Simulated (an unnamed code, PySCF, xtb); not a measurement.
Two conformers of C2H6O2 (SMILES OCCO), B3LYP-D3(BJ)/def2-TZVP minima.
Conformer 1 (charge 0, multiplicity 1):
```xyz
10

O      1.6590    -0.4924     0.1317
C      0.7368     0.5840     0.1295
C     -0.6245     0.1534    -0.3699
O     -1.0979    -0.8471     0.5351
H      1.2323    -1.2199     0.6012
H      0.6318     1.0129     1.1345
H      1.1449     1.3529    -0.5282
H     -0.5311    -0.2541    -1.3823
H     -1.3040     1.0142    -0.3940
H     -1.8474    -1.3039     0.1424
```
Conformer 2 (charge 0, multiplicity 1):
```
atom    x (Å)    y (Å)    z (Å)
----  -------  -------  -------
O      1.8096  -0.2866   0.2435
C      0.6135   0.4514   0.0277
C     -0.6135  -0.4514  -0.0277
O     -1.8096   0.2865  -0.2436
H      1.9933  -0.8150  -0.5405
H      0.5315   1.1380   0.8739
H      0.6659   1.0547  -0.8855
H     -0.6660  -1.0547   0.8855
H     -0.5315  -1.1380  -0.8738
H     -1.9933   0.8150   0.5405
```

No zero-point or thermal terms.

Rows in 6-31G*, STO-3G carry no dispersion term and start afresh at each structure (6-31G* with six Cartesian d functions).

Programs: unnamed code; PySCF for 6-31G* rows, STO-3G rows; xtb for the GFN methods. Each number belongs to the level named beside it.

One of these levels gives 110.6 meV for the electronic energy of conformer 2 less that of conformer 1. Which one is it?
(A) GFN1-xTB
(B) B3LYP/6-31G*
(C) HF/STO-3G
(D) HF/cc-pVTZ

B, B3LYP/6-31G*. The others give 19.6 (GFN1-xTB), 75.1 (HF/STO-3G), 97.2 (HF/cc-pVTZ)
